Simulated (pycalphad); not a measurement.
Effect of Zn content in Mg-Zn

Computed with pycalphad from the COST 507 light-alloy database (1999), at 1 atm. These are 1990s assessments: newer ones move some temperatures and phases. Amounts are mole fractions of atoms.

```tsv
alloy	liquidus (K)	first solid	solidus (K)	phases at 590 K
Mg-45.62Zn (wt.%)	688	HCP_A3	614	HCP_A3 0.57, MGZN 0.43
Mg-70.92Zn (wt.%)	796	LAVES_C14	614	MGZN 0.91, HCP_A3 0.09
Mg-86.99Zn (wt.%)	858	LAVES_C14	654	LAVES_C14 0.75, MG2ZN11 0.25
Mg-98.12Zn (wt.%)	___	___	___	___
```

Complete the blanks.


- Mg-98.12Zn (wt.%), liquidus (K): 659
- Mg-98.12Zn (wt.%), first solid: HCP_ZN
- Mg-98.12Zn (wt.%), solidus (K): 640
- Mg-98.12Zn (wt.%), phases at 590 K: HCP_ZN 0.69, MG2ZN11 0.31

Database names, with the compositions (at.%) that they take in these runs: MGZN: Zn 52 Mg 48; LAVES_C14: Zn 66 Mg 33; MG2ZN11: Zn 85 Mg 15. HCP_A3 is hcp; HCP_ZN is hcp (Zn).
